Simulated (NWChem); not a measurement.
System: C3H7O2, doublet; SMILES [O]CCOC

```xyz
12

C      0.5732     1.9362     0.1738
O     -0.5173     1.2121    -0.3087
C     -0.6732    -0.0555     0.2538
C      0.2479    -1.1025    -0.3843
O      0.1338    -2.3389     0.1352
H      0.5154     2.0857     1.2699
H      1.5466     1.4566    -0.0508
H      0.5629     2.9211    -0.3136
H     -1.7172    -0.3600     0.0800
H     -0.5070    -0.0491     1.3495
H      0.1592    -1.0847    -1.4948
H      1.3144    -0.8178    -0.1991
```
Atoms are numbered in this order, from 1.

All runs: NWChem. Spin-unrestricted. Structure relaxed at the PBE0/def2-SVP, spin-unrestricted level. Not confirmed as a minimum by frequencies. No stability test was run on the SCF state. Fermi-contact couplings, non-relativistic, static geometry.

For level BHandHLYP/IGLO-II:

```
Quantity                 Value
-----------------------  -----
A(iso) 13C atom 3 (MHz)    3.9
A(iso) 13C atom 4 (MHz)  -47.3
A(iso) 17O atom 5 (MHz)  -70.0
A(iso) 1H atom 7 (MHz)     2.4
A(iso) 1H atom 11 (MHz)   83.7
A(iso) 1H atom 12 (MHz)    239
```

**Question.** What are these values for level TPSSh/pcJ-1?

**Answer.** The A(iso) 13C atom 3 (MHz) comes out as 11.1 and the A(iso) 13C atom 4 (MHz) is -43.7. The A(iso) 17O atom 5 (MHz) comes out as -42.4. The A(iso) 1H atom 7 (MHz) is 9.2. The A(iso) 1H atom 11 (MHz) is 66.0 and the A(iso) 1H atom 12 (MHz) is 301.
